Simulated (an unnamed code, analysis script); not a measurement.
## Free-standing square Ti monolayer, spacing 2.904 Å: magnetic anisotropy by several levels: cost of one run

unnamed code; unnamed-code DFT on spinors with self-consistent spin-orbit coupling, moments typed along an axis; PBE, PAW set soft_1; PAW set soft_1. The cell holds 1 atom.

File input.yaml:

```yaml
crystal:
  lattice:
    - [2.904, 0.0, 0.0]
    - [0.0, 2.904, 0.0]
    - [0.0, 0.0, 14.0]
  atoms:
    - { symbol: Ti, position: [0.0, 0.0, 0.5], spin: 1.52, spin_axis: [0.0, 0.0, 1.0] }
kpoints:
  mp_grid: { grid: [43, 43, 1] }
hamiltonian:
  xc: pbe
  noncollinear_xc: spin_density_matrix_gradient
  pseudopotentials: { kind: paw_fr, paw: { folder: soft_1 } }
scf:
  occupations: { method: fermi_dirac, width: 0.05 }
  max_iter: 120
  convergence: { dr2_threshold: 1.0e-08 }
  lower_state_search: "off"
basis:
  ecutwfc: 420.0
magnetization:
  noncollinear: true
  spin_orbit: true
output:
  hubbard: { sites: [{ species: Ti, l: d }] }
```

Launch:

```console
> dft run input.yaml --threads 1 --pin off --max-ram 2048MiB --backend cpu --events-out ev --progress --plain --runs-dir out
```

For reference, a run of the same kind (1 atom, 49 k-points, 20 bands, 2,291 plane waves and two-component spinors; 13 SCF cycles) took 37 s and 0.63 GiB on the same hardware.

**Question.** How long does this run take on 1 thread of Arm Neoverse V2, shared host, and how much memory does it need?

A cutoff of 420 eV is a sphere of radius 10.5 Å⁻¹, so a cell of 118 Å³ holds about V·G³/6π² = 2,307 plane waves. Symmetry cuts the 43×43×1 mesh from 1849 to 253 points. The run has 253 k-points, 20 bands, 2,291 plane waves and two-component spinors. Taking the work of a cycle as k-points × spins × bands × plane waves, that is 5.2 times the reference, or 3.2 min at the reference's 13 cycles. The run needed as many. One copy of the wavefunctions takes 0.35 GiB at 16 bytes a coefficient, against 0.067 GiB in the reference; grids, projectors and work arrays come on top. Measured: about 2.7 min, with a peak of 1.4 GiB. The estimate holds within 25 %.

[Logs and program files are shortened in this print: banners, set-up blocks, solver, clock and traceback lines can be left out without a mark of their own.]

[Logs are printed without paths, hosts, clocks, repeated set-up lines and the standing remarks that a program may print on its own settings, such as how far it seeks lower states.]

[Hosts, paths, dates, database ids (printed as entryN), source tags and the programs' standing remarks are cut or masked in the printed files.]
